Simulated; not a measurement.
Potential energy curve for SMILES FCF (CH2F2). The C1–F5 bond (C1 also carries F, H, H; F5 carries nothing else) is stretched with both fragments frozen at the PBE0/def2-TZVP optimised geometry.

Levels: RKS-PBE = unnamed code with restricted PBE/cc-pVTZ; UKS-PBE = unrestricted PBE/cc-pVTZ run with an electronic-structure code; RKS-CAM-B3LYP = unnamed code with restricted CAM-B3LYP/cc-pVTZ; MRCISD+Q = FIC MRCISD+Q on CASSCF(2,2)/cc-pVTZ, frozen core.

Energies relative to the lowest point of each curve near equilibrium, in kcal/mol; the last columns give the difference from MRCISD+Q:

```tsv
R / Å	RKS-PBE	UKS-PBE	RKS-CAM-B3LYP	MRCISD+Q	RKS-PBE − MRCISD+Q	UKS-PBE − MRCISD+Q	RKS-CAM-B3LYP − MRCISD+Q
1.10	54.3	54.3	50.7	51.5	2.8	2.8	-0.8
1.15	32.0	32.0	29.0	29.4	2.6	2.6	-0.4
1.21	14.7	14.7	12.5	12.6	2.1	2.1	-0.1
1.27	5.1	5.1	3.7	3.7	1.4	1.4	0.0
1.31	1.7	1.7	0.9	0.9	0.8	0.8	0.0
1.35	0.1	0.1	0.0	0.0	0.1	0.1	0.0
1.36	0.0	0.0	0.0	0.0	0.0	0.0	0.0
1.42	0.7	0.7	1.7	1.9	-1.1	-1.1	-0.1
1.47	3.0	3.0	4.9	5.1	-2.1	-2.1	-0.2
1.55	8.7	8.7	12.0	12.4	-3.7	-3.7	-0.4
1.68	21.0	21.0	26.5	27.3	-6.3	-6.3	-0.7
1.82	35.6	35.6	43.7	44.5	-8.9	-8.9	-0.8
2.02	55.8	55.8	67.3	67.8	-11.9	-11.9	-0.5
2.22	73.5	73.5	88.2	87.3	-13.8	-13.8	1.0
2.40	86.8	86.8	104.4	100.5	-13.6	-13.6	3.9
2.68	103.1	100.5	124.9	112.9	-9.8	-12.4	12.0
2.97	115.1	108.4	141.0	118.7	-3.6	-10.3	22.4
3.31	124.7	113.9	155.2	121.3	3.4	-7.4	33.9
3.58	129.9	116.6	163.6	122.1	7.8	-5.5	41.5
4.08	135.9	119.5	174.8	122.6	13.3	-3.1	52.2
4.75	139.8	121.3	183.6	122.7	17.1	-1.5	60.9
```

RKS-PBE is furthest from MRCISD+Q at 4.75 (17.1 kcal/mol, above); its mean absolute difference over the points is 6.0 kcal/mol.

UKS-PBE is furthest from MRCISD+Q at 2.22 (-13.8 kcal/mol, below); its mean absolute difference over the points is 5.3 kcal/mol.

RKS-CAM-B3LYP is furthest from MRCISD+Q at 4.75 (60.9 kcal/mol, above); its mean absolute difference over the points is 11.0 kcal/mol.

The restricted form behind RKS-PBE, RKS-CAM-B3LYP keeps the bonding electrons paired and can't separate into open-shell fragments. The unrestricted determinant behind UKS-PBE is spin-contaminated at 2.40 to 4.75 Å (<S²> up to 0.8, against 0.00 for a pure singlet).
